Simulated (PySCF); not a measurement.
tellurophene (C₄H₄Te), singlet, at a GFN2-xTB geometry (core potentials on Te). Base run: R2SCAN/def2-SV(P) (PySCF).

Input for PySCF:
```python
from pyscf import gto, scf, dft

mol = gto.M(
    atom='''
C     0.51514840   -1.96389458   -0.63114858
C    -0.89984360   -1.82959129   -0.60289761
C    -1.40051607   -0.63668794   -0.22155622
Te    0.07551653    0.74466981    0.24224604
C     1.24591129   -0.88787232   -0.27439338
H     0.97480673   -2.89421104   -0.92779972
H    -1.53762454   -2.65574482   -0.87763785
H    -2.44786994   -0.40604627   -0.15809830
H     2.31962786   -0.85855104   -0.25328362
''',
    basis='def2-sv(p)',
    ecp={'Te': 'def2-sv(p)'},
    verbose=4,
)

mf = dft.RKS(mol)
mf.xc = 'r2scan'
mf.kernel()
mf.analyze()
```

Each row names what was changed in the base input (with any setting that the change needs).

```tsv
change	ΔE vs base (µEh)	grid points	electrons on the grid	outcome
base	0.0	117664	52.00000	converged
grids.prune = dft.gen_grid.sg1_prune	-	-	-	input refused
grids.radi_method = delley	45.3	122504	52.00000	converged
grids.radi_method = mura_knowles	52.5	109856	52.00000	converged
grids.level = 2	11.3	80368	52.00000	converged
grids.atom_grid = (30, 110)	2187	22104	51.99970	converged
grids.atom_grid = (50, 194)	-636	58936	51.99997	converged
grids.becke_scheme = stratmann	3.9	117664	52.00000	converged
grids.radi_method = gauss_chebyshev	1.8	113776	52.00000	converged
grids.atom_grid = (150, 974)	40.9	716136	52.00000	converged
grids.level = 1	871	38640	52.00001	converged
```

- grids.prune = dft.gen_grid.sg1_prune: ended with `IndexError: index 52 is out of bounds for axis 0 with size 19`
